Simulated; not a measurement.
Cartesian coordinates (Å):
SMILES: [NH2][In]([OH])[OH]
```xyz
8

N     -1.0315    -1.1002    -0.5737
In     0.3103     0.3155     0.0924
O     -0.0507     2.2877     0.0809
O      2.2176    -0.0825     0.5657
H     -0.8688    -2.0069    -0.1281
H     -1.9943    -0.8333    -0.3529
H     -0.9657     2.4593    -0.2008
H      2.3831    -1.0397     0.5165
```
Charge 0, spin multiplicity 1.

The numbers are results of an electronic-structure code with frozen-core CCSD(T)/def2-TZVPP // PBE-D3(BJ)/def2-TZVP, not measurements.

| Property | Value |
|---|---|
| HF energy | -395.83530 Ha |
| MP2 correlation energy | -1.00109 Ha |

Task: Estimate the CCSD correlation energy, the (T) correction, the total energy and the T1 diagnostic.

Result: 
```json
{
 "CCSD correlation energy": "-0.99962 Ha",
 "(T) correction": "-0.03721 Ha",
 "CCSD(T) total energy": "-396.87213 Ha",
 "T1 diagnostic": "0.017"
}
```
